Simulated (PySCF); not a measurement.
Computed shifts of a molecule CH₇FN₂Si₂, PBE/pcSseg-1 run with PySCF, GIAO, gas phase, atoms alike by connectivity averaged where their shifts nearly agree, in ppm (number of nuclei): ¹⁵N: 72.6 (1), 48.2 (1). ²⁹Si: 55.9 (1), -16.6 (1). ¹³C: 47.0 (1). ¹⁹F: -239.8 (1). ¹H: 6.50 (1), 5.66 (1), 3.47 (2), 1.82 (1), 1.56 (1), 1.33 (1). References: ¹⁵N against NH3 (σ = 267.0 ppm); ²⁹Si against TMS (σ = 335.4 ppm); ¹³C against TMS (σ = 182.0 ppm); ¹⁹F against CFCl3 (σ = 133.6 ppm); ¹H against TMS (σ = 31.49 ppm), references at their B3LYP-D3(BJ)/def2-TZVP geometries, non-relativistic. Geometry: B3LYP-D3(BJ)/def2-SVP. Other conformers were not sampled.

Identify the compound among the candidates.
(A) C[Si]1(F)N[SiH2]N1
(B) N[Si@]1(F)C[SiH2]N1
(C) N[Si@H]1NC[Si@H]1F
(D) N[SiH2]/C=N/[SiH2]F

C, N[Si@H]1NC[Si@H]1F
